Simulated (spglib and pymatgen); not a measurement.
A powder of EuSnP is tetragonal.

Simulated powder pattern, Co Kα, λ = 1.79026 Å (kinematic, ideal powder, no thermal factors, no anomalous dispersion; the 18 strongest lines at most, above 1 %, up to 2θ = 90°):

| 2θ (°) | I/Imax (%) |
|---|---|
| 26.93 | 19 |
| 34.05 | 65 |
| 34.39 | 100 |
| 35.83 | 32 |
| 43.67 | 12 |
| 49.43 | 36 |
| 50.51 | 49 |
| 57.18 | 5.5 |
| 61.38 | 26 |
| 62.54 | 26 |
| 67.24 | 16 |
| 68.05 | 6.6 |
| 72.49 | 12 |
| 82.57 | 5.7 |
| 82.76 | 17 |
| 83.59 | 12 |
| 86.09 | 3.9 |
| 87.86 | 16 |

**Question.** Index the lines and give the lattice centring and cell parameters.

**Answer.** Centring P, a = b = 4.282 Å, c = 8.730 Å, α = β = γ = 90.00°. Lines: 26.93° (101), 34.05° (102), 34.39° (110), 35.83° (003), 43.67° (103), 49.43° (200), 50.51° (113), 57.18° (211), 61.38° (212), 62.54° (203), 67.24° (105), 68.05° (213), 72.49° (220), 82.57° (302), 82.76° (310), 83.59° (223), 86.09° (116), 87.86° (215). The structure behind the pattern has space group P4/nmm, origin choice 1 (No. 129); the lines alone need not fix it.

Coordinates from mp-19794 of the Materials Project (computed, not measured). Worked out with spglib and pymatgen to 0.01 Å.
